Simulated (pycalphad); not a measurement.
Computed with pycalphad from the COST 507 light-alloy database (1999), at 1 atm. The database dates from 1999; later assessments differ in places, in temperatures and in the compounds included. Kinetics are ignored, which matters at the lower temperatures.

Molar enthalpy of Cu-1.54Al (at.%) in equilibrium (SER reference):

| T (°C) | H (kJ/mol) | phases |
|---|---|---|
| 1227 | 45.50 | LIQUID |
| 1147 | 42.98 | LIQUID |
| 1107 | 41.72 | LIQUID |
| 1067 | 27.44 | FCC_A1 |
| 1027 | 26.25 | FCC_A1 |
| 987 | 25.07 | FCC_A1 |
| 907 | 22.72 | FCC_A1 |
| 827 | 20.39 | FCC_A1 |
| 747 | 18.08 | FCC_A1 |
| 667 | 15.80 | FCC_A1 |
| 587 | 13.54 | FCC_A1 |
| 507 | 11.31 | FCC_A1 |
| 427 | 9.11 | FCC_A1 |
| 347 | 6.95 | FCC_A1 |
| 267 | 4.82 | FCC_A1 |

Cooling from 1107 °C to 1067 °C, across the freezing range, releases 14.3 kJ/mol, or 227 J/g. The slope is 32 J/(mol K) in the liquid and 30 J/(mol K) just below the solidus, where it includes any heat of precipitation. Liquidus 1085 °C, solidus 1085 °C. Changes were sought between steps of 40 K, so a narrower field can be missed.

FCC_A1 is fcc.
